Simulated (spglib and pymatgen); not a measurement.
Gd2FeSbO7: one structure

Space group Imma (No. 74); a = 7.2866 Å, b = 7.3666 Å, c = 10.3510 Å, α = 90.00°, β = 90.00°, γ = 90.00°

```tsv
atom	site	symmetry	x	y	z
Gd	4d	.2/m.	0.2500	0.2500	0.7500
Gd	4a	2/m..	0.0000	0.0000	0.0000
Fe	4c	.2/m.	0.2500	0.2500	0.2500
Sb	4b	2/m..	0.0000	0.0000	0.5000
O	4e	mm2	0.0000	0.2500	0.1642
O	4e	mm2	0.0000	0.2500	0.5793
O	16j	1	0.2971	0.0387	0.1250
O	4e	mm2	0.0000	0.7500	0.1266
```

Problem. With the formal charges Gd +3, Fe +3, Sb +5, O -2, give the electrostatic site potentials and the Ewald energy per formula unit.

Solution. Ewald energy -437.86 eV per Gd2FeSbO7 (-42247 kJ/mol). Potentials: Gd (4d) -30.34 V, Gd (4a) -31.14 V, Fe (4c) -37.39 V, Sb (4b) -50.27 V, O (4e at 0.000, 0.250, 0.164) 19.40 V, O (4e at 0.000, 0.250, 0.579) 27.53 V, O (16j) 23.66 V, O (4e at 0.000, 0.750, 0.127) 22.32 V (zero of potential: the cell average). This is the point-charge term alone, without repulsion, polarisation or covalency.

Coordinates from mp-1224759 of the Materials Project (computed, not measured). Worked out with spglib and pymatgen to 0.01 Å.
